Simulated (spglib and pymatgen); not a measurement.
**CsPbBr3: a form to analyse**

Space group I4/mcm (No. 140); a = 8.198 Å, b = 8.198 Å, c = 12.086 Å, α = 90.00°, β = 90.00°, γ = 90.00°

| atom | site | symmetry | x | y | z |
|---|---|---|---|---|---|
| Cs | 4b | -42m | 0.0000 | 0.5000 | 0.2500 |
| Pb | 4c | 4/m.. | 0.0000 | 0.0000 | 0.0000 |
| Br | 4a | 422 | 0.0000 | 0.0000 | 0.2500 |
| Br | 8h | m.2m | 0.3155 | 0.1845 | 0.0000 |

Problem. Treat the ions as point charges Cs +1, Pb +2, Br -1: what are the Madelung potentials and the lattice sum per formula unit?

Solution. Ewald energy -29.97 eV per CsPbBr3 (-2891 kJ/mol). Potentials: Cs (4b) -6.90 V, Pb (4c) -14.74 V, Br (4a) 7.86 V, Br (8h) 7.84 V (zero of potential: the cell average). This is the point-charge term alone, without repulsion, polarisation or covalency.

Coordinates from mp-1014168 of the Materials Project (computed, not measured). Worked out with spglib and pymatgen to 0.01 Å.
